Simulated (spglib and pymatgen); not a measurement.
Space group R-3m, hexagonal axes (No. 166); a = 4.410 Å, b = 4.410 Å, c = 22.910 Å, α = 90.00°, β = 90.00°, γ = 120.00°

| atom | site | symmetry | x | y | z |
|---|---|---|---|---|---|
| Eu | 6c | 3m | 0.0000 | 0.0000 | 0.2327 |
| P | 3b | -3m | 0.0000 | 0.0000 | 0.5000 |
| I | 3a | -3m | 0.0000 | 0.0000 | 0.0000 |

### Question
Do the factor-group analysis of the Γ-point phonons.

### Answer
Point group -3m, 4 atoms in the primitive cell, 12 modes. Γ = A1g + Eg + 3A2u + 3Eu. Acoustic: A2u + Eu. IR active: 2A2u + 2Eu. Raman active: A1g + Eg. Silent: none. (Labels as in phonopy's character tables, standard setting.)

The structure is the DFT-relaxed one (GGA, GGA+U or r2SCAN) of Materials Project entry mp-569689. (spglib and pymatgen; tolerance 0.01 Å.)
